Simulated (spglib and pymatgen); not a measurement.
Film: LiPt2, Fd-3m, origin choice 1 (No. 227), a = b = c = 7.3773 Å, α = β = γ = 90.00°.

Substrate: GaN, P6₃mc (No. 186), a = b = 3.1889 Å, c = 5.1924 Å, α = β = 90.00°, γ = 120.00°; face (100).

How well do low-index faces of LiPt2 match GaN (100)? Give a small common cell within about 3 % in length and 1 % in angle.

One answer among several that fit: lattice matching after Zur and McGill, cells up to 250 Å², about 3 % in length and 1 % in angle, strain as put on the film; geometry alone, chemistry at the interface ignored.

```json
[
 {"film face": "(001)", "film meshes": "3", "substrate meshes": "5", "area (Å²)": "82.8", "side 1 (Å)": "5.19", "side 2 (Å)": "15.94", "angle (°)": "90.0", "strain 1 (%)": "-0.5", "strain 2 (%)": "+1.9"},
 {"film face": "(110)", "film meshes": "3", "substrate meshes": "7", "area (Å²)": "115.9", "side 1 (Å)": "5.19", "side 2 (Å)": "22.32", "angle (°)": "90.0", "strain 1 (%)": "-0.5", "strain 2 (%)": "+0.9"},
 {"film face": "(111)", "film meshes": "8", "substrate meshes": "11", "area (Å²)": "182.1", "side 1 (Å)": "5.19", "side 2 (Å)": "35.08", "angle (°)": "90.0", "strain 1 (%)": "-0.5", "strain 2 (%)": "-2.9"},
 {"film face": "(211)", "film meshes": "1", "substrate meshes": "4", "area (Å²)": "66.2", "side 1 (Å)": "5.19", "side 2 (Å)": "12.76", "angle (°)": "90.0", "strain 1 (%)": "-0.5", "strain 2 (%)": "-0.2"}
]
```

GaN: The structure is the DFT-relaxed one (GGA, GGA+U or r2SCAN) of Materials Project entry mp-804.

Structure: Materials Project mp-30764, relaxed with DFT. Worked out with spglib and pymatgen to 0.01 Å.
